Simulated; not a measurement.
Unnamed-code run on CuZn (P4mm, 2 atoms in the cell): self-consistent single point.

Level of theory: PBE, norm-conserving files (source: dft) (plane waves; the unnamed code).

The change in words: lattice scaled by 0.98; basis.ecutwfc: 420 eV → 875 eV; hamiltonian.pseudopotentials: {kind: paw} (the program's default PAW files) → {kind: nc, source: dft}. Reference geometry:
```
CuZn
1.0
    2.94115     0.00000     0.00000
    0.00000     2.94115     0.00000
    0.00000     0.00000     2.94115
Zn Cu
1 1
Cartesian
  1.47057   1.47057   1.52057
  0.00000   0.00000   0.00000
```

Reference input (self-consistent single point, DFT, PBE, plane waves, PAW files): basis.ecutwfc = 420 eV; kpoints.mp_grid.grid = 11 11 11; hamiltonian.xc = pbe; hamiltonian.pseudopotentials = {kind: paw} (the program's default PAW files); scf.occupations.method = gaussian; scf.occupations.width = 0.1 eV. This run's input differs from it in these lines:

Input for the unnamed code:
```diff
@@ -3,5 +3,5 @@
   lattice:
-    - [2.941150, 0.000000, 0.000000]
-    - [0.000000, 2.941150, 0.000000]
-    - [0.000000, 0.000000, 2.941150]
+    - [2.882327, 0.000000, 0.000000]
+    - [0.000000, 2.882327, 0.000000]
+    - [0.000000, 0.000000, 2.882327]
   atoms:
@@ -10,3 +10,3 @@
 basis:
-  ecutwfc: 420.0
+  ecutwfc: 875.0
 kpoints:
@@ -15,3 +15,3 @@
   xc: pbe
-  pseudopotentials: { paw: { folder: ./paw }, kind: paw }
+  pseudopotentials: { kind: nc, source: dft }
 scf:
```

Output (repeated stretches shortened):

```
SCF iter   1: F=—  HF=-10851.954127 eV  |F-HF|=—  |Δ(HF+E_count)|=         —  Δρ=2.63e-1  dr2=1.34e1  ethr=3.10e-3  ⟨swp⟩=4.7  Hψ=10926  notcnv=0
all-band conjugate gradients solve this SCF's bands
preconditioner: auto → none
SCF iter   2: F=—  HF=-10853.760598 eV  |F-HF|=—  |Δ(HF+E_count)|=    1.81e0  Δρ=3.00e-1  dr2=1.43e1  ethr=3.10e-3  ⟨swp⟩=4.1  Hψ=7908  notcnv=0  defer=46
   [... lines left out ...]
SCF iter   7: F=—  HF=-10849.642746 eV  |F-HF|=—  |Δ(HF+E_count)|=   2.75e-5  Δρ=2.41e-4  dr2=1.32e-5  ethr=3.66e-7  ⟨swp⟩=1.5  Hψ=3117  notcnv=0  defer=55
SCF iter   8: F=—  HF=-10849.642786 eV  |F-HF|=—  |Δ(HF+E_count)|=   4.01e-5  Δρ=6.55e-5  dr2=9.31e-7  ethr=3.37e-8  ⟨swp⟩=2.0  Hψ=3377  notcnv=0  defer=55
SCF iter   9: F=—  HF=-10849.642786 eV  |F-HF|=—  |Δ(HF+E_count)|=   1.73e-7  Δρ=2.28e-5  dr2=1.05e-7  ethr=2.56e-10  ⟨swp⟩=7.0  Hψ=12352  notcnv=0
SCF iter  10: F=-10849.642786 eV  HF=-10849.642786 eV  |F-HF|=1.49e-9  |Δ(HF+E_count)|=   2.33e-8  Δρ=3.19e-6  dr2=1.63e-9  ethr=2.56e-10  ⟨swp⟩=4.1  Hψ=9086  notcnv=0
SCF 1 converged in 10 iterations: F = -10849.642786 eV  dr2 = 1.63e-9
Free energy (F): -10849.642786 eV
Internal energy: -10849.640505 eV  (E = F + TS)
E sigma→0 (E₀):  -10849.641646 eV
Entropy (-TS):   -0.002281 eV (-1.140 meV/atom)
Fermi energy:    18.466309 eV
--- Forces (eV/Å), atoms counted from 1 ---
  atom   1  Zn     0.00000000     0.00000000    -0.35369903
  atom   2  Cu    -0.00000000     0.00000000     0.35369266
--- Stress (GPa, compression-positive) ---
       11.767579       0.000000       0.000000
        0.000000      11.767579       0.000000
        0.000000       0.000000      11.584250
  P = ⅓ Tr σ = 11.7065 GPa (117.065 kbar)
  The stress holds the Pulay correction. Without it, at fixed plane waves, as pw.x and ABINIT print it: P = -91.3992 GPa
```

The run converged in 10 iterations. Against the reference run the pressure goes from 2.72 to 11.71 GPa and the largest force goes from 0.246 to 0.354 eV/Å.

The starting cell has typed, rounded lattice constants, without a prior relaxation at this level. Its lattice was rescaled by up to half a per cent. One atom was moved a little off its site on purpose. For this run, on top of that: lattice scaled by 0.98. Spin polarisation is off. The unnamed code's pressure includes its estimate of the finite-basis (Pulay) stress. Without the estimate this run gives -91.40 GPa. The cutoff lies below the one recommended for these files.
